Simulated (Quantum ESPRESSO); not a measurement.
Output of a Quantum ESPRESSO run (abridged):

```
     G-vector sticks info
     --------------------
     sticks:   dense  smooth     PW     G-vecs:    dense   smooth      PW
     Sum        1687    1687    499                45911    45911    6975

     bravais-lattice index     =            2
     lattice parameter (alat)  =      12.0391  a.u.
     unit-cell volume          =     436.2392 (a.u.)^3
     number of atoms/cell      =            3
     number of atomic types    =            2
     number of electrons       =        34.00
     number of Kohn-Sham states=           21
     kinetic-energy cutoff     =      85.0000  Ry
     charge density cutoff     =     340.0000  Ry
     scf convergence threshold =      1.0E-11
     mixing beta               =       0.5000
     number of iterations used =            8  plain     mixing
     Exchange-correlation= PBE
                           (   1   4   3   4   0   0   0)

     crystal axes: (cart. coord. in units of alat)
               a(1) = (  -0.500000   0.000000   0.500000 )
               a(2) = (   0.000000   0.500000   0.500000 )
               a(3) = (  -0.500000   0.500000   0.000000 )

     reciprocal axes: (cart. coord. in units 2 pi/alat)
               b(1) = ( -1.000000 -1.000000  1.000000 )
               b(2) = (  1.000000  1.000000  1.000000 )
               b(3) = ( -1.000000  1.000000 -1.000000 )

     ./Mg.upf
     Pseudo is Norm-conserving, Zval = 10.0
     Using radial grid of 1510 points,  4 beta functions with:

     ./Ge.upf
     Pseudo is Norm-conserving + core correction, Zval = 14.0
     Using radial grid of 1560 points,  6 beta functions with:

     atomic species   valence    mass     pseudopotential
     Mg               10.00    24.30500     Mg( 1.00)
     Ge               14.00    72.63000     Ge( 1.00)

     48 Sym. Ops., with inversion, found

   Cartesian axes

     site n.     atom                  positions (alat units)
         1        Mg     tau(   1) = (  -0.2500000   0.2500000   0.2500000  )
         2        Mg     tau(   2) = (  -0.7500000   0.7500000   0.7500000  )
         3        Ge     tau(   3) = (   0.0000000   0.0000000   0.0000000  )

     number of k points=    10  Fermi-Dirac smearing, width (Ry)=  0.0007
                       cart. coord. in units 2pi/alat
        k(    1) = (   0.0000000   0.0000000   0.0000000), wk =   0.0160000
        k(    2) = (  -0.2000000   0.2000000  -0.2000000), wk =   0.1280000
        k(    3) = (  -0.4000000   0.4000000  -0.4000000), wk =   0.1280000
   [... 7 lines left out ...]

     Dense  grid:    45911 G-vectors     FFT dimensions: (  50,  50,  50)

     Initial potential from superposition of free atoms

     starting charge      33.9976, renormalised to      34.0000

     Self-consistent Calculation

     iteration #  1     ecut=    85.00 Ry     beta= 0.50
     Davidson diagonalization with overlap
     ethr =  1.00E-02,  avg # of iterations =  4.3

     Threshold (ethr) on eigenvalues was too large:
     Diagonalizing with lowered threshold

     Davidson diagonalization with overlap
     ethr =  3.72E-04,  avg # of iterations =  2.6

     total energy              =    -416.26411404 Ry
     estimated scf accuracy    <       0.12159074 Ry

     iteration #  2     ecut=    85.00 Ry     beta= 0.50
     Davidson diagonalization with overlap
     ethr =  3.58E-04,  avg # of iterations =  2.0

     total energy              =    -416.28234535 Ry
     estimated scf accuracy    <       0.00639656 Ry

     iteration #  3     ecut=    85.00 Ry     beta= 0.50
     Davidson diagonalization with overlap
     ethr =  1.88E-05,  avg # of iterations =  4.6

     total energy              =    -416.28275037 Ry
     estimated scf accuracy    <       0.00110647 Ry

   [... 6 blocks of this kind left out ...]

     iteration # 10     ecut=    85.00 Ry     beta= 0.50
     Davidson diagonalization with overlap
     ethr =  8.56E-13,  avg # of iterations =  2.0

     total energy              =    -416.28281384 Ry
     estimated scf accuracy    <          5.2E-11 Ry

     iteration # 11     ecut=    85.00 Ry     beta= 0.50
     Davidson diagonalization with overlap
     ethr =  1.52E-13,  avg # of iterations =  2.4

     End of self-consistent calculation

          k = 0.0000 0.0000 0.0000 (  5817 PWs)   bands (ev):

   -68.8729 -68.8699 -35.6505 -35.6505 -35.6505 -35.6366 -35.6366 -35.6366
   -16.3937 -16.3937 -16.3937 -16.3736 -16.3736  -2.4849   7.2979   7.2979
     7.2979   8.3567  10.1013  10.1013  10.1013

          k =-0.2000 0.2000-0.2000 (  5789 PWs)   bands (ev):

   -68.8726 -68.8702 -35.6493 -35.6492 -35.6492 -35.6381 -35.6379 -35.6379
   -16.3937 -16.3933 -16.3933 -16.3735 -16.3735  -2.1572   4.9192   6.9620
     6.9620   8.8417  10.5709  10.5709  11.4850

   [... 8 blocks of this kind left out ...]

     the Fermi energy is     7.4884 ev

!    total energy              =    -416.28281384 Ry
     estimated scf accuracy    <          4.2E-13 Ry
     smearing contrib. (-TS)   =      -0.00000000 Ry
     internal energy E=F+TS    =    -416.28281384 Ry

     The total energy is F=E-TS. E is the sum of the following terms:
     one-electron contribution =    -277.89625841 Ry
     hartree contribution      =     143.25113224 Ry
     xc contribution           =     -75.42367037 Ry
     ewald contribution        =    -206.21401731 Ry

     convergence has been achieved in  11 iterations

     Forces acting on atoms (cartesian axes, Ry/au):

     atom    1 type  1   force =     0.00000000    0.00000000   -0.00000000
   [... zero for the other atoms too ...]

     Total force =     0.000000     Total SCF correction =     0.000000

          total   stress  (Ry/bohr**3)                   (kbar)     P=       12.07
   0.00008204  -0.00000000  -0.00000000           12.07       -0.00       -0.00
  -0.00000000   0.00008204   0.00000000           -0.00       12.07        0.00
  -0.00000000   0.00000000   0.00008204           -0.00        0.00       12.07

   JOB DONE.
```

### Question
What input produced this log?

### Answer
Other spellings and defaults could give the same log, and not every line can be read from it. The input that was run (DFT, PBE, plane waves, PseudoDojo standard norm-conserving (PBE) pseudopotentials):

```fortran
&control
    calculation = 'scf'
    outdir = './tmp'
    pseudo_dir = './'
    tprnfor = .true.
    tstress = .true.
/
&system
    ibrav = 2
    celldm(1) = 12.0391238865
    nat = 3
    ntyp = 2
    ecutwfc = 85
    occupations = 'smearing'
    smearing = 'fd'
    degauss = 0.000734986
/
&electrons
    conv_thr = 1.0e-11
    mixing_beta = 0.5
/
ATOMIC_SPECIES
Mg    24.3050  Mg.upf
Ge    72.6300  Ge.upf
ATOMIC_POSITIONS crystal
Mg    0.2500000000    0.2500000000    0.2500000000
Mg    0.7500000000    0.7500000000    0.7500000000
Ge    0.0000000000    0.0000000000    0.0000000000
K_POINTS automatic
5 5 5  0 0 0
```

The starting cell has typed, rounded lattice constants, without a prior relaxation at this level. Its lattice was rescaled by up to half a per cent.
